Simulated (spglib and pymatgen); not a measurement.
**LiTmO2 structure problem**

```
LiTmO2
1.0
    5.99726     0.00000     0.00000
    0.00000     6.08391     0.00000
   -2.88951     0.00000     5.33175
Li Tm O
4 4 8
Direct
  0.71833   0.15043   0.44754
  0.28167   0.84957   0.55246
  0.28167   0.65043   0.05246
  0.71833   0.34957   0.94754
  0.76250   0.87069   0.01618
  0.23750   0.12931   0.98382
  0.23750   0.37069   0.48382
  0.76250   0.62931   0.51618
  0.99449   0.16382   0.16958
  0.00551   0.83618   0.83042
  0.00551   0.66382   0.33042
  0.99449   0.33618   0.66958
  0.54206   0.88859   0.23554
  0.45794   0.11141   0.76446
  0.45794   0.38859   0.26446
  0.54206   0.61141   0.73554
```

Problem. Give the reciprocal lattice vectors (with 2π) and the volume of the Brillouin zone.

Solution. rows in 1/Å:
```
1.0477  0.0000  0.5678
0.0000  1.0328  0.0000
0.0000  0.0000  1.1784
```

Zone volume 1.275 Å⁻³.

Problem. How many irreducible k-points remain of a Γ-centred 8×8×8 mesh, with time reversal?

Solution. 170 of 512.

Coordinates from mp-1176564 of the Materials Project (computed, not measured). Analysis: spglib and pymatgen, 0.01 Å.
